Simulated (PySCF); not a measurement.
Gas-phase reaction: ZrCl2(OH)2 + Cl2 ⇌ ZrOCl2 + HCl + HOCl

Computed with PySCF and rigid-rotor harmonic-oscillator thermochemistry at 1 bar. † marks an energy on the PBE0/def2-TZVP geometry and frequencies. MP2 and CCSD(T) freeze the core. All species are closed-shell singlets. B3LYP is the form with VWN-RPA correlation. Zr: scalar-relativistic def2 core potential, no spin-orbit coupling. ZrCl2(OH)2, ZrOCl2: computed as isolated molecules; such fragments, hydroxides, amides, oligomers or adducts are transient or little studied in the gas. MP2 isn't extrapolated to the basis-set limit; its ΔH°(298 K) is 331.8 kJ in def2-SVP and 321.5 kJ in def2-TZVPP. CCSD(T) isn't extrapolated to the basis-set limit; its ΔH°(298 K) is 355.1 kJ in def2-SVP and 341.2 kJ in def2-TZVPP. The harmonic model lacks anharmonicity and excited electronic states, which grow with temperature; levels with a mode under 35 cm⁻¹ are left out. Soft modes under 120 cm⁻¹ make the harmonic entropy rough for ZrCl2(OH)2, ZrOCl2.

ΔH° and ΔS° at 298 K: B3LYP/def2-TZVP† 346 kJ, 149 J/K; BLYP/def2-TZVP† 326 kJ, 149 J/K; CCSD(T)/def2-TZVPP† 341 kJ, 149 J/K; HF/def2-TZVP† 385 kJ, 149 J/K; MP2/def2-SVP† 332 kJ, 149 J/K; PBE/def2-TZVP† 331 kJ, 149 J/K.

Task: With the heat capacities included, give log10 K (1 bar) at 600, 800, 1200, 1400, 1800 K from B3LYP/def2-TZVP†, BLYP/def2-TZVP†, CCSD(T)/def2-TZVPP†, HF/def2-TZVP†, MP2/def2-SVP†, PBE/def2-TZVP†.

Result: 
```tsv
T (K)	B3LYP/def2-TZVP†	BLYP/def2-TZVP†	CCSD(T)/def2-TZVPP†	HF/def2-TZVP†	MP2/def2-SVP†	PBE/def2-TZVP†
600	-22.5	-20.8	-22.1	-25.9	-21.3	-21.2
800	-15.2	-13.9	-14.8	-17.7	-14.2	-14.2
1200	-7.9	-7.0	-7.7	-9.6	-7.3	-7.2
1400	-5.9	-5.1	-5.7	-7.3	-5.3	-5.3
1800	-3.2	-2.6	-3.0	-4.3	-2.8	-2.7
```
